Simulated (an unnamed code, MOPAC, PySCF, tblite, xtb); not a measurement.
Potential energy surface of H2N (cation, charge +1), singlet (an excited state: the ground state is a triplet): map of symmetric stretch and bend. Scanned: N-H bond length and H-N-H angle.

- GFN2-xTB, 300 K electronic temperature (tblite)
- RHF/def2-SVP (PySCF)
- FCI/cc-pVDZ = unnamed code with full CI/cc-pVDZ, frozen core
- RHF/cc-pVDZ (unnamed code)
- MP2/cc-pVDZ = MP2 on RHF/cc-pVDZ, frozen core run with the unnamed code
- CCSD/cc-pVDZ = CCSD on RHF/cc-pVDZ, frozen core (unnamed code)
- CCSD(T)/cc-pVDZ = unnamed code with CCSD(T) on RHF/cc-pVDZ, frozen core
- CASSCF(6,6)/cc-pVDZ (unnamed code)
- MRCISD+Q/cc-pVDZ = FIC MRCISD+Q on CASSCF(6,6)/cc-pVDZ, frozen core run with the unnamed code
- NEVPT2/cc-pVDZ = SC NEVPT2 on CASSCF(6,6)/cc-pVDZ, frozen core in the unnamed code
- NEVPT4(SD)/cc-pVDZ = unnamed code with FIC NEVPT4(SD) on CASSCF(6,6)/cc-pVDZ, frozen core
- RKS-PBE0/cc-pVDZ = restricted PBE0/cc-pVDZ (unnamed code)
- RKS-CAM-B3LYP/cc-pVDZ = restricted CAM-B3LYP/cc-pVDZ in the unnamed code
- RKS-PBE/cc-pVDZ = unnamed code with restricted PBE/cc-pVDZ
- PM6, restricted, heats of formation (MOPAC)
- AM1, restricted, heats of formation (MOPAC)
- GFN1-xTB (xtb)
- RKS-B3LYP/6-31G* = restricted B3LYP/6-31G*, spherical d (PySCF 2.14.0)
- RKS-B3LYP/3-21G = restricted B3LYP/3-21G (PySCF 2.14.0)
- RHF/STO-3G = PySCF with restricted Hartree-Fock/STO-3G
- RKS-LDA (SVWN5)/6-31G* = restricted LDA (SVWN5)/6-31G*, spherical d run with PySCF 2.14.0

Energies in mEh at chosen points (x: N-H bond length (Å); y: H-N-H angle (°)), relative to x = 1.06, y = 99.73:

```csv
method,"(0.89, 99.73)","(1.42, 159.24)","(1.38, 99.73)","(1.30, 78.21)","(1.11, 99.73)","(1.42, 99.73)","(1.38, 70)"
GFN2-xTB,47.3,56.1,54.9,50.7,2.6,64.6,—
RHF,48.0,143.5,95.3,78.2,5.9,111.8,117.5
FCI/cc-pVDZ,59.3,121.6,70.6,55.3,2.4,83.6,85.7
RHF/cc-pVDZ,48.9,144.8,93.3,75.8,5.7,109.5,114.0
MP2/cc-pVDZ,57.2,135.0,76.0,58.9,3.1,89.8,90.8
CCSD/cc-pVDZ,58.9,130.4,72.1,56.4,2.6,85.3,87.7
CCSD(T)/cc-pVDZ,59.2,126.3,70.9,55.4,2.5,83.9,85.9
"CASSCF(6,6)/cc-pVDZ",60.3,130.2,66.5,52.2,1.9,79.0,82.4
MRCISD+Q/cc-pVDZ,59.1,124.0,70.9,55.3,2.5,83.9,85.7
NEVPT2/cc-pVDZ,59.9,122.7,68.6,53.2,2.1,81.4,83.2
NEVPT4(SD)/cc-pVDZ,59.3,123.6,70.5,54.9,2.4,83.4,85.3
RKS-PBE0/cc-pVDZ,58.8,126.6,70.5,55.1,2.3,83.8,86.3
RKS-CAM-B3LYP/cc-pVDZ,59.3,123.3,69.4,54.7,2.1,82.7,86.1
RKS-PBE/cc-pVDZ,64.1,116.4,58.7,45.1,0.6,70.5,73.1
PM6,19.7,108.2,75.1,61.3,4.5,89.5,93.0
AM1,28.5,133.2,93.5,76.5,7.0,108.9,112.0
GFN1-xTB,46.4,111.0,73.7,59.9,3.7,87.2,92.6
RKS-B3LYP/6-31G*,55.1,125.9,70.6,58.6,2.8,83.4,90.7
RKS-B3LYP/3-21G,62.0,105.4,54.4,47.9,0.4,65.6,76.3
RHF/STO-3G,105.2,136.1,74.8,59.4,-3.3,93.3,102.1
RKS-LDA (SVWN5)/6-31G*,62.3,131.0,59.7,49.1,0.8,71.5,78.6
```

A dash means that the run gave no value there, or that the column was ended at a point which the program doubted or which failed a test of continuity chosen for this set; such a test can also cut sound points.
